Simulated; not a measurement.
# (SrS)1(AgBr)3 [001] superlattice, started as rocksalt type: phonons and vibrational spectra, part 3 of 3

How does (SrS)1(AgBr)3 [001] superlattice, started as rocksalt type vibrate, and is this structure a minimum?

DFT PBEsol, scalar-relativistic, plane waves, PAW.

So far. Step 4 (Relaxing to small forces for the phonons): The largest force component left is 0.47 meV/Å and the pressure is 0.000 GPa, within the tolerances set. The cell now holds 23.86 Å³/atom. The relaxed cell has a = 4.091, c = 11.403 Å (conventional setting).

The structure was built from a prototype and need not be the compound's stable phase.

### Step 5. Modes at Γ (continued)

Activity x (w_L - w)^4 (n + 1)/w, 532 nm, 300 K; the tensors are static ones, while 532 nm light lies above the computed direct gap, where resonance would change the heights; modes without the macroscopic field alone. Raman lines, with heights relative to the strongest:

```
position (cm⁻¹)  relative intensity
             18                 0.0
             24                 0.0
             30                  56
             35                 0.0
             61                 0.0
             66                 0.0
             69                  18
             80                 5.1
             91                 0.0
            116                 0.0
            145                 100
            168                 0.0
            233                 0.0
            234                 0.0
```

Before it was imposed, the acoustic sum rule was missed by 1.2e-4 eV/Å² and the charge sum rule by 0.039 e. The charge miss is large and points to the mesh or the basis. The lowest optical mode is real, 18.0 cm⁻¹.

The log warns of the k mesh: “the force constants stand on the 8×8×4 k-mesh, whose period is 13.40 times the interband length at k = (0.0000, 0.0000, 0.0000), direct gap 1.354 eV, under 14: take them and everything formed from them as unconverged”.

### Step 6. Isotope substitution, element Ag, natural mass 107.868 amu

An isotope changes the mass and not the force constants, so no new electronic calculation is needed; the shifts show which modes move this element.

The same force constants with the mass of Ag changed from 107.868 to 108.905 u (phonopy, no LO-TO term). Both lists are sorted by frequency; levels can cross, so a row need not hold one and the same mode. Modes under 3 cm⁻¹ are left out. Isotope shifts, by row:

```
    q  rank  natural mass (cm⁻¹)  changed mass (cm⁻¹)
0 0 0     4                17.99                17.92
0 0 0     5                17.99                17.92
0 0 0     6                 23.8                23.73
0 0 0     7                 29.9                29.78
0 0 0     8                 29.9                29.78
0 0 0     9                34.84                34.79
0 0 0    10                34.84                34.79
0 0 0    11                61.12                61.03
0 0 0    12                61.12                61.03
0 0 0    13                66.53                66.47
0 0 0    14                68.82                68.74
0 0 0    15                68.82                68.74
0 0 0    16                79.73                79.36
0 0 0    17                90.71                90.65
0 0 0    18                90.71                90.65
0 0 0    19                116.4                  116
0 0 0    20                145.1                145.1
0 0 0    21                168.4                168.4
0 0 0    22                233.3                233.2
0 0 0    23                234.5                234.5
0 0 0    24                234.5                234.5
```

A mode of this element alone would shift by -0.48 %. The highest zone-centre frequency without the field goes from 234.5 to 234.5 cm⁻¹ (+0.0 %).

### Step 7. Another isotope, element Br, natural mass 79.904 amu

The same for Br, from 79.90 to 80.92 u.

A mode of this element alone would shift by -0.63 %. The highest zone-centre frequency without the field goes from 234.5 to 234.5 cm⁻¹ (+0.0 %).

### Step 8. Another isotope, element S, natural mass 32.06 amu

The same for S, from 32.06 to 33.97 u.

The same force constants with the mass of S changed from 32.060 to 33.968 u (phonopy, no LO-TO term). Both lists are sorted by frequency; levels can cross, so a row need not hold one and the same mode. Modes under 3 cm⁻¹ are left out. Isotope shifts, by row:

```
    q  rank  natural mass (cm⁻¹)  changed mass (cm⁻¹)
0 0 0     4                17.99                17.98
0 0 0     5                17.99                17.98
0 0 0     6                 23.8                23.79
0 0 0     7                 29.9                 29.9
0 0 0     8                 29.9                 29.9
0 0 0     9                34.84                34.67
0 0 0    10                34.84                34.67
0 0 0    11                61.12                61.11
0 0 0    12                61.12                61.11
0 0 0    13                66.53                66.53
0 0 0    14                68.82                68.82
0 0 0    15                68.82                68.82
0 0 0    16                79.73                79.73
0 0 0    17                90.71                90.71
0 0 0    18                90.71                90.71
0 0 0    19                116.4                116.3
0 0 0    20                145.1                145.1
0 0 0    21                168.4                168.4
0 0 0    22                233.3                227.2
0 0 0    23                234.5                229.4
0 0 0    24                234.5                229.4
```

A mode of this element alone would shift by -2.85 %. The highest zone-centre frequency without the field goes from 234.5 to 229.4 cm⁻¹ (-2.2 %).

### Step 9. Another isotope, element Sr, natural mass 87.62 amu

The same for Sr, from 87.62 to 85.91 u.

A mode of this element alone would shift by +0.99 %. The highest zone-centre frequency without the field goes from 234.5 to 235.0 cm⁻¹ (+0.2 %).

### Step 10. Outcome

```json
{
 "space group after relaxation (within 0.01 Å)": "P4/mmm",
 "volume per atom": "23.9 Å³",
 "gap on the k-mesh": "0.459 eV",
 "highest optical mode at the zone centre (no LO-TO term)": "234 cm⁻¹",
 "top of the zone-centre spectrum with the field": "256 cm⁻¹",
 "lowest optical zone-centre mode": "18.0 cm⁻¹",
 "mean high-frequency dielectric constant": "6.12",
 "mean static dielectric constant": "28.3",
 "largest Born charge (third of the trace)": "2.39 e",
 "imaginary modes at Γ (the only wavevector solved)": "none"
}
```

**Reading.** The structure is stable against zone-centre distortions, since no mode there is imaginary; other wavevectors were not solved, so zone-boundary instabilities are untested. Without the field, the optical modes at Γ span 18 to 234 cm⁻¹. No dispersion was computed. The highest mode in this list at Γ, 234.5 cm⁻¹, is mostly motion of S (76 % of the kinetic energy). With the macroscopic field of the longitudinal modes the top of the zone-centre spectrum lies at 256 cm⁻¹, against 234 cm⁻¹ without it. Lattice motion raises the mean dielectric constant from 6.125 to 28.29. The strongest infrared line is at 234 cm⁻¹. Averaged over orientations, the strongest Raman line at 532 nm and 300 K is at 145 cm⁻¹. The tensors are the static, non-resonant ones, while 532 nm light (2.33 eV) lies above the computed gap. With the field response the log warns that the k mesh is coarse for the force constants too, so the frequencies may not be converged. The starting cell was built on a prototype and not taken from a measurement, so the phase need not exist. These are harmonic frequencies at zero temperature: anharmonic shifts, linewidths and thermal expansion are left out.

Measured cost of this study's runs, whether or not they are used above (PBEsol, SrAg3SBr3, 8 atoms, cutoff 420 eV), all on 8 threads of Arm Neoverse V2, shared host:

| run | k-mesh | runs | wall time |
| --- | --- | --- | --- |
| SCF | 4×4×2 | 1 | 1.3 s |
| cell relaxation | 6×6×2 | 1 | 12 s |
| cell relaxation | 8×8×4 | 2 | 16 to 19 s each |
| DFPT phonons and Raman tensors | 8×8×4 | 1 | 6.9 min |

[Logs are printed without paths, hosts, clocks, repeated set-up lines and the standing remarks that a program may print on its own settings, such as how far it seeks lower states.]

[Hosts, paths, dates, database ids (printed as entryN), source tags and the programs' standing remarks are cut or masked in the printed files.]
